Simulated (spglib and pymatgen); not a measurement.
Data:

```cif
data_Nd2Pr2Sb8
_chemical_formula_sum 'Pr2 Nd2 Sb8'
_space_group_name_H-M_alt 'P 1'
_space_group_IT_number 1
_cell_length_a 4.39628
_cell_length_b 4.39628
_cell_length_c 18.63618
_cell_angle_alpha 90.108
_cell_angle_beta 90.108
_cell_angle_gamma 91.425
loop_
_space_group_symop_operation_xyz
  'x, y, z'
loop_
_atom_site_label
_atom_site_type_symbol
_atom_site_fract_x
_atom_site_fract_y
_atom_site_fract_z
_atom_site_occupancy
Pr1 Pr 0.13678 0.13678 0.38777 1
Pr2 Pr 0.86322 0.86322 0.61223 1
Nd1 Nd 0.36040 0.36040 0.88895 1
Nd2 Nd 0.63960 0.63960 0.11105 1
Sb1 Sb 0.37982 0.87482 0.75129 1
Sb2 Sb 0.62018 0.12518 0.24871 1
Sb3 Sb 0.12518 0.62018 0.24871 1
Sb4 Sb 0.87482 0.37982 0.75129 1
Sb5 Sb 0.36778 0.36778 0.56165 1
Sb6 Sb 0.63222 0.63222 0.43835 1
Sb7 Sb 0.13348 0.13348 0.06185 1
Sb8 Sb 0.86652 0.86652 0.93815 1
```

Question: Determine the space group and list the independent atoms.

Answer: Monoclinic, point group 2/m, Pearson symbol mS24; the primitive cell holds 12 atoms. Sites, in one of the equivalent choices of origin:

Space group C2/m (No. 12); a = 6.139 Å, b = 6.294 Å, c = 18.636 Å, α = γ = 90.00°, β = 90.15°

```json
[
 {"atom": "Pr", "site": "4i", "symmetry": "m", "x": "0.1368", "y": "0.0000", "z": "0.3878"},
 {"atom": "Nd", "site": "4i", "symmetry": "m", "x": "0.1396", "y": "0.5000", "z": "0.1111"},
 {"atom": "Sb", "site": "8j", "symmetry": "1", "x": "0.3727", "y": "0.2475", "z": "0.2487"},
 {"atom": "Sb", "site": "4i", "symmetry": "m", "x": "0.3678", "y": "0.0000", "z": "0.5616"},
 {"atom": "Sb", "site": "4i", "symmetry": "m", "x": "0.1335", "y": "0.0000", "z": "0.0619"}
]
```

The structure is the DFT-relaxed one (GGA, GGA+U or r2SCAN) of Materials Project entry mp-1219753. (spglib and pymatgen; tolerance 0.01 Å.)
